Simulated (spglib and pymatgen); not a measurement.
```
K2LiAlF6
1.0
    0.00000     3.98934     3.98934
    3.98934     0.00000     3.98934
    3.98934     3.98934     0.00000
K Li Al F
2 1 1 6
Cartesian
  5.98400   5.98400   5.98400
  1.99467   1.99467   1.99467
  3.98934   3.98934   3.98934
  0.00000   0.00000   0.00000
  1.84483   3.98934   3.98934
  6.13384   3.98934   3.98934
  3.98934   1.84483   3.98934
  3.98934   6.13384   3.98934
  3.98934   3.98934   1.84483
  3.98934   3.98934   6.13384
```

Compute the reciprocal basis b1, b2, b3 (a_i·b_j = 2π δ_ij).

rows in 1/Å:
```
-0.7875   0.7875   0.7875
 0.7875  -0.7875   0.7875
 0.7875   0.7875  -0.7875
```

Zone volume 1.953 Å⁻³.

Reduce the Γ-centred 8×8×8 Monkhorst–Pack mesh by symmetry and time reversal: how many points are left?

29 of 512.

The structure is the DFT-relaxed one (GGA, GGA+U or r2SCAN) of Materials Project entry mp-9839. (spglib and pymatgen; tolerance 0.01 Å.)
